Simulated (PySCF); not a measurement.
## Worked example: oscillator strength and radiative lifetime

CH6BNO, SMILES COBN.

Geometry optimised at B3LYP-D3(BJ)/def2-SVP. One conformer was computed; it need not be the lowest.

TDA-B3LYP/def2-SVPD (PySCF) puts the first singlet state with f over 0.02 at 6.71 eV (vertical), with the transition dipole (0.000, 0.000, 0.513) in atomic units.

Question: Find the oscillator strength, the wavelength and the radiative lifetime that this transition would have in vacuum if emission retraced absorption.

Answer: 
|μ|² = 0.2632 au, so |μ| = 1.30 D. ΔE = 6.71/27.211 = 0.2466 hartree. f = (2/3) ΔE |μ|² = 0.043 (the program prints 0.043).
λ = 1239.84/6.71 = 185 nm; ν = 54120 cm⁻¹.
Einstein's coefficient A = 0.6670 ν² f s⁻¹ (ν in cm⁻¹) = 8.5e7 s⁻¹, so τ = 1/A = 12 ns. This state is S1. The figure is the radiative limit of this one transition; relaxation, internal conversion, crossing to triplets and a medium change what is measured.
